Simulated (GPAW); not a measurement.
# Collinear magnetic orders of La2Fe2S2O3 with GPAW, part 2 of 2

Aim: find out whether La2Fe2S2O3 carries moments, and which collinear order costs least.

GPAW 26.7.0; PBE with U = 4.5 eV on Fe d; plane waves with GPAW's PAW setups, scalar-relativistic.

So far. Step 2 (Order 1, typed as ferro ++): After 20 cycles the largest moment stands at 3.58 μB.

## (3) Start 2: antiferro +-

An opposed order shows whether the pairs that it reverses prefer unlike signs.

Contents of order2.py:

```python
import json
import numpy as np
from ase import Atoms
from ase.parallel import paropen, parprint
from gpaw import GPAW

atoms = Atoms(['La', 'La', 'Fe', 'Fe', 'S', 'S', 'O', 'O', 'O'],
    cell=[[-2.023877, 2.023877, 9.092222],
         [2.023877, -2.023877, 9.092222],
         [2.023877, 2.023877, -9.092222]],
    scaled_positions=[[0.181801, 0.181801, 0.0],
         [0.818199, 0.818199, 0.0],
         [0.5, 0.0, 0.5],
         [0.0, 0.5, 0.5],
         [0.404915, 0.404915, 0.0],
         [0.595085, 0.595085, 0.0],
         [0.75, 0.25, 0.5],
         [0.25, 0.75, 0.5],
         [0.0, 0.0, 0.0]],
    pbc=True,
    magmoms=[0.0, 0.0, 4.0, -4.0, 0.0, 0.0, 0.0, 0.0, 0.0])
atoms.calc = GPAW(mode={'name': 'pw', 'ecut': 700},
    xc='PBE',
    kpts={'size': (8, 8, 8), 'gamma': True},
    occupations={'name': 'fermi-dirac', 'width': 0.05},
    convergence={'density': 1e-05, 'energy': 1e-05},
    maxiter=200,
    setups={'Fe': ':d,4.5'},
    symmetry={'tolerance': 1e-4},
    txt='order2.txt')
e = atoms.get_potential_energy(force_consistent=True)
res = {'free_energy': e, 'energy_sigma0': atoms.get_potential_energy(), 'fermi_energy': atoms.calc.get_fermi_level()}
res['moments'] = atoms.get_magnetic_moments().tolist()
res['total'] = atoms.get_magnetic_moment()
parprint('site moments (muB):', np.round(res['moments'], 3))
parprint(f"total moment: {res['total']:.3f} muB")
parprint(f'free energy: {e:.6f} eV')
atoms.calc.write('order2.gpw')
with paropen('results.json', 'w') as f:
    json.dump(res, f)
```

Run with:

```console
> OMP_NUM_THREADS=1 mpirun -n 4 gpaw python order2.py > order2.log
```

What it wrote:

```text
UserWarning: The angles between your unit-cell vectors are 155.5, 155.5 and 34.9 degrees.  Results may be wrong!  Please Niggli-reduce your unit-cell so that the angles are closer to 90 degrees:

  from ase.build import niggli_reduce
  niggli_reduce(atoms)

UserWarning: The angles between your unit-cell vectors are 155.5, 155.5 and 34.9 degrees.  Results may be wrong!  Please Niggli-reduce your unit-cell so that the angles are closer to 90 degrees:

  from ase.build import niggli_reduce
  niggli_reduce(atoms)

UserWarning: The angles between your unit-cell vectors are 155.5, 155.5 and 34.9 degrees.  Results may be wrong!  Please Niggli-reduce your unit-cell so that the angles are closer to 90 degrees:

  from ase.build import niggli_reduce
  niggli_reduce(atoms)

UserWarning: The angles between your unit-cell vectors are 155.5, 155.5 and 34.9 degrees.  Results may be wrong!  Please Niggli-reduce your unit-cell so that the angles are closer to 90 degrees:

  from ase.build import niggli_reduce
  niggli_reduce(atoms)

site moments (muB): [-0.    -0.     3.554 -3.554 -0.    -0.     0.     0.     0.   ]
total moment: 0.000 muB
free energy: -67.598867 eV

--- order2.txt ---
Input parameters:
  mode=PW(ecut=700),
  convergence={'density': 1e-05, 'energy': 1e-05},
  kpts=MonkhorstPack(size=(8, 8, 8), gamma=True),
  maxiter=200,
  occupations=Occupations(name='fermi-dirac', width=0.05),
  setups={'Fe': ':d,4.5'},
  symmetry=Symmetry(tolerance=0.0001),
  xc=XC(name='PBE')

Diagonalizing LCAO Hamiltonian
Converting LCAO to pw mode

       La

       S

       S

         O

            O
       La

         Fe
       O    Fe

Atoms  # Å, Bohr magnetons
|   | symbol |         x |         y |         z |    initial magnetic moments |
|---|--------|-----------|-----------|-----------|-----------------------------|
| 0 |     La | -0.000000 |  0.000000 |  3.305950 | ( 0.0000,  0.0000,  0.0000) |
| 1 |     La |  0.000000 | -0.000000 | 14.878494 | ( 0.0000,  0.0000,  0.0000) |
| 2 |     Fe |  0.000000 |  2.023877 |  0.000000 | ( 0.0000,  0.0000,  4.0000) |
| 3 |     Fe |  2.023877 |  0.000000 |  0.000000 | ( 0.0000,  0.0000, -4.0000) |
| 4 |      S | -0.000000 |  0.000000 |  7.363154 | ( 0.0000,  0.0000,  0.0000) |
| 5 |      S | -0.000000 |  0.000000 | 10.821290 | ( 0.0000,  0.0000,  0.0000) |
| 6 |      O |  0.000000 |  2.023877 |  4.546111 | ( 0.0000,  0.0000,  0.0000) |
| 7 |      O |  2.023877 |  0.000000 |  4.546111 | ( 0.0000,  0.0000,  0.0000) |
| 8 |      O |  0.000000 |  0.000000 |  0.000000 | ( 0.0000,  0.0000,  0.0000) |

Unit cell  # Å
| periodic |         x |         y |         z |  lengths |     angles |
|----------|-----------|-----------|-----------|----------|------------|
|      yes | -2.023877 |  2.023877 |  9.092222 | 9.532086 | 155.483008 |
|      yes |  2.023877 | -2.023877 |  9.092222 | 9.532086 | 155.483008 |
|      yes |  2.023877 |  2.023877 | -9.092222 | 9.532086 |  34.947578 |

Number of symmetries: 8

BZ-sampling:
  Number of BZ points: 512
  Number of IBZ points: 95

  Monkhorst-Pack size: [8, 8, 8]
  Monkhorst-Pack shift: [0.0625, 0.0625, 0.0625]

Plane wave coefficients: 6312
Cutoff: 700.0 eV

Spin-components: 2 (collinear spins)
Bands:           45
Projectors:      53
Spin-degeneracy: 1
Datatype:        complex128

Parallelization:
  kpt:    4
  domain: 1
  band:   1

Density:
  Valence electrons: 68.0
  Components: 2
  Grid points: [60 60 60]
  Charge: 0.0  # |e|

Potential:
  Grid points: [60 60 60]

[... setups left out ...]
Reference energy: -559302.951341  # eV

eigensolver:
  PPCG
  Converge bands: occupied
  niter=2

density mixing:
  MSR1-Mixer
  Pratt-step length: 0.05
  Maximum mixing coefficient: 0.75
  Old densities: 10
  SVD Regularization: 0.005
  Good broyden scale: 1.0
  Trust region scale: 1.0
  Backstep threshold: 4.0
  History deletion threshold: 6.0
  Fourier metric: weight=20.0, sigma=0.015

occupation numbers:
  Fermi-Dirac:
    width: 0.0500  # eV

poisson solver:
  ecut: 5600.0  # eV

xc functional:
  name: PBE with 2 nearest neighbor stencil

convergence criteria:
- Maximum integral of absolute [dens]ity change: 1e-05 electrons / valence electron
- Maximum [total energy] change in last 3 cyles: 1e-05 eV / valence electron
- Maximum integral of absolute [eigenst]ate change: 4e-08 eV^2 / valence electron
maximum number of iterations: 200

SCF iterations
|iter     |      energy | eigst |  dens |  magmom |
|---------|-------------|-------|-------|---------|
|iter:   1|       0s |  -70.529949 | +0.57 |       |  +0.0000|
|iter:   2|      72s |  -68.512193 | -0.33 | -0.92 |  -0.0000|
|iter:   3|     143s |  -65.675286 | +0.49 | -0.97 |  +0.0000|
|iter:   4|     216s |  -66.073433 | -0.30 | -1.23 |  +0.0000|
|iter:   5|     288s |  -67.029785 | -0.61 | -1.35 |  +0.0000|
|iter:   6|     359s |  -67.470773 | -0.73 | -1.66 |  +0.0000|
|iter:   7|     431s |  -67.558740 | -1.15 | -2.07 |  +0.0000|
|iter:   8|     502s |  -67.581885 | -1.58 | -2.45 |  -0.0000|
|iter:   9|     575s |  -67.592323 | -1.93 | -2.55 |  -0.0000|
|iter:  10|     647s |  -67.596454 | -2.25 | -2.93 |  -0.0000|
|iter:  11|     720s |  -67.597769 | -2.61 | -3.28 |  -0.0000|
|iter:  12|     794s |  -67.598374 | -2.96 | -3.74 |  +0.0000|
|iter:  13|     868s |  -67.598639 | -3.29 | -3.77 |  +0.0000|
|iter:  14|     943s |  -67.598762c| -3.62 | -4.19 |  -0.0000|
|iter:  15|    1016s |  -67.598818c| -3.97 | -4.29 |  +0.0000|
|iter:  16|    1088s |  -67.598844c| -4.28 | -4.69 |  +0.0000|
|iter:  17|    1161s |  -67.598856c| -4.62 | -4.79 |  -0.0000|
|iter:  18|    1232s |  -67.598862c| -4.92 | -5.11c|  -0.0000|
|iter:  19|    1303s |  -67.598865c| -5.27 | -4.93 |  -0.0000|
|iter:  20|    1373s |  -67.598866c| -5.58 | -5.39c|  -0.0000|
|iter:  21|    1439s |  -67.598867c| -5.91 | -5.47c|  +0.0000|
|iter:  22|    1501s |  -67.598867c| -6.22 | -5.89c|  -0.0000|
|iter:  23|    1564s |  -67.598867c| -6.54 | -5.93c|  -0.0000|
|iter:  24|    1626s |  -67.598867c| -6.84 | -6.27c|  -0.0000|
|iter:  25|    1677s |  -67.598867c| -7.13 | -6.17c|  +0.0000|
|iter:  26|    1719s |  -67.598867c| -7.43c| -6.28c|  +0.0000|

Converged in 26 steps
Energy contributions relative to reference atoms: (reference = -559302.951341)

Energy contributions:
  Kinetic:         129.419479
  Coulomb:        -117.053917
  Zero:             -0.349978
  External:          0.000000
  Xc:              -79.614452
  Entropy:          -0.000000
  Spinorbit:         0.000000
  ----------------------------
  Free energy:     -67.598867
  Extrapolated:    -67.598867

dipole moment: (-44.526081, -44.526080, 105.567693)  # |e|*Ang

Total magnetic moment: (0.000000, 0.000000, 0.000000)

Local magnetic moments
|        x |        y |         z |
|----------|----------|-----------|
| 0.000000 | 0.000000 | -0.000000 |  # La   0
| 0.000000 | 0.000000 | -0.000000 |  # La   1
| 0.000000 | 0.000000 |  3.553838 |  # Fe   2
| 0.000000 | 0.000000 | -3.553838 |  # Fe   3
| 0.000000 | 0.000000 | -0.000000 |  # S    4
| 0.000000 | 0.000000 | -0.000000 |  # S    5
| 0.000000 | 0.000000 |  0.000000 |  # O    6
| 0.000000 | 0.000000 |  0.000000 |  # O    7
| 0.000000 | 0.000000 |  0.000000 |  # O    8

Fermi level: 9.324
Eigenvalues  # (at kpt = [0.000, 0.000, 0.000])
| band index |      eig [eV] | occ [0-1] |      eig [eV] | occ [0-1] |
|------------|---------------|-----------|---------------|-----------|
|          0 |       -23.046 |     1.000 |       -23.046 |     1.000 |
|        ... |               |           |               |           |
|         26 |         5.951 |     1.000 |         5.951 |     1.000 |
|         27 |         5.960 |     1.000 |         5.960 |     1.000 |
|         28 |         6.472 |     1.000 |         6.472 |     1.000 |
|         29 |         6.940 |     1.000 |         6.940 |     1.000 |
|         30 |         7.043 |     1.000 |         7.043 |     1.000 |
|         31 |         7.064 |     1.000 |         7.064 |     1.000 |
|         32 |         7.392 |     1.000 |         7.392 |     1.000 |
|         33 |         7.482 |     1.000 |         7.482 |     1.000 |
|         34 |        10.667 |     0.000 |        10.667 |     0.000 |
|         35 |        10.973 |     0.000 |        10.973 |     0.000 |
|         36 |        11.101 |     0.000 |        11.101 |     0.000 |
|         37 |        11.315 |     0.000 |        11.315 |     0.000 |
|         38 |        11.339 |     0.000 |        11.339 |     0.000 |
|         39 |        11.797 |     0.000 |        11.797 |     0.000 |
|         40 |        11.921 |     0.000 |        11.921 |     0.000 |
|         41 |        12.037 |     0.000 |        12.037 |     0.000 |
|        ... |               |           |               |           |
|         44 |        12.116 |     0.000 |        12.116 |     0.000 |

Gap: 2.945 eV
Transition (v -> c):
  (s=1, k=94, n=33, [0.50, 0.50, 0.50]) -> (s=1, k=94, n=34, [0.50, 0.50, 0.50])
No difference between direct/indirect transitions
```

Elapsed: 31 min, on 4 MPI ranks of Arm Neoverse V2, shared host; peak memory 4.2 GiB; 2.1 h of CPU time.

Spin moment in the augmentation sphere by atom:

```csv
atom,spin moment in the augmentation sphere (μB)
La1,0.00
La2,0.00
Fe3,3.55
Fe4,-3.55
S5,0.00
S6,0.00
O7,0.00
O8,0.00
O9,0.00
```

Numbers from this step:

```
magnetization : 0 μB
final state   : antiferromagnetic
```

It lies 53.5 meV a seeded atom under the first start, and its largest moment is 3.55 μB against 3.58 μB.

## (4) Run 3 (no spin polarisation)

This run holds no moments, which gives a state to set the others against.

nospin.py is the script of step 3 with these lines changed:

```diff
@@ -19,4 +19,3 @@
          [0.0, 0.0, 0.0]],
-    pbc=True,
-    magmoms=[0.0, 0.0, 4.0, -4.0, 0.0, 0.0, 0.0, 0.0, 0.0])
+    pbc=True)
 atoms.calc = GPAW(mode={'name': 'pw', 'ecut': 700},
@@ -29,11 +28,7 @@
     symmetry={'tolerance': 1e-4},
-    txt='order2.txt')
+    txt='nospin.txt')
 e = atoms.get_potential_energy(force_consistent=True)
 res = {'free_energy': e, 'energy_sigma0': atoms.get_potential_energy(), 'fermi_energy': atoms.calc.get_fermi_level()}
-res['moments'] = atoms.get_magnetic_moments().tolist()
-res['total'] = atoms.get_magnetic_moment()
-parprint('site moments (muB):', np.round(res['moments'], 3))
-parprint(f"total moment: {res['total']:.3f} muB")
 parprint(f'free energy: {e:.6f} eV')
-atoms.calc.write('order2.gpw')
+atoms.calc.write('nospin.gpw')
 with paropen('results.json', 'w') as f:
```

Run with:

```console
> OMP_NUM_THREADS=1 mpirun -n 4 gpaw python nospin.py > nospin.log
```

What it wrote:

```text
UserWarning: The angles between your unit-cell vectors are 155.5, 155.5 and 34.9 degrees.  Results may be wrong!  Please Niggli-reduce your unit-cell so that the angles are closer to 90 degrees:

  from ase.build import niggli_reduce
  niggli_reduce(atoms)

[...]
|         39 |        11.195 |     0.000 |
|         40 |        11.450 |     0.000 |
|         41 |        11.741 |     0.000 |
|        ... |               |           |
|         44 |        11.793 |     0.000 |

Gap: 1.657 eV
Transition (v -> c):
  (s=0, k=54, n=33, [0.50, 0.50, 0.00]) -> (s=0, k=58, n=34, [0.50, 0.50, 0.50])
Direct/indirect transitions are different
Direct gap: 2.034 eV
Transition at: (s=0, k=54, n=33, [0.50, 0.50, 0.00])

[key lines of the parts left out:]
Free energy:     -62.767964
Converged in 26 steps
dipole moment: (-44.527590, -44.527590, 105.559662)  # |e|*Ang
Fermi level: 9.171
```

Wall time 9.7 min (4 MPI ranks); peak memory 3.1 GiB.

This step gave:

```yaml
final_state: non-magnetic (no spin polarisation)
```

It lies 2362 meV a seeded atom over the first start.

## (5) Energies of the orders

These are free energies at a smearing of 0.05 eV, so its entropy term is in the differences. They are divided by the number of seeded atoms, so that cells of unlike size compare.

Orders:

```csv
start,final state,typed order kept,energy over the lowest (meV a seeded atom),largest site moment (μB),net moment (μB a primitive cell),mesh matched,CPU time (s)
ferro ++,ferromagnetic,yes,53.54,3.579,8,yes,4073
antiferro +-,antiferromagnetic,yes,0,3.554,0,yes,7399
no spin polarisation,non-magnetic,-,2415,0,0,yes,2336
```

## (6) Outcome

| Quantity | Value |
| --- | --- |
| lowest state found | antiferromagnetic (typed antiferro +-) |
| largest site moment | 3.55 μB |
| next state | ferromagnetic, 53.5 meV a seeded atom higher |
| run without spin seeds, over the lowest | 2415 meV a seeded atom |

**Reading.** The lowest state found is antiferromagnetic, reached from the start antiferro +-, with moments up to 3.55 μB. The next state costs 54 meV a seeded atom. This is the lowest of 3 finished starts, no proof of the ground state. Computed site moments are spin alone, inside the augmentation sphere; measured ones also hold the orbital part and what lies outside the sphere, and fluctuations can lower them. Under a U a part-filled d shell can order its orbitals; no such lower state was searched for, and the cell's symmetry can forbid it.

Computed beside measured:

| quantity | measured | PBE with U = 4.5 eV on Fe d |
| --- | --- | --- |
| moment (Fe) (μB) | 2.32 | 3.55 (+53.2 %) |

Measured values from arxiv:1801.00342 (2018).

**Verdict.** The moment is off by +53.2 %. No cell relaxation is part of this session.

[Logs and program files are shortened in this print: banners, set-up blocks, solver, clock and traceback lines can be left out without a mark of their own.]

[Logs are printed without paths, hosts, clocks, repeated set-up lines and the standing remarks that a program may print on its own settings, such as how far it seeks lower states.]

[Hosts, paths, dates, database ids (printed as entryN), source tags and the programs' standing remarks are cut or masked in the printed files.]

[Where a cell is said to come from a database of computed structures, the database is the Materials Project.]
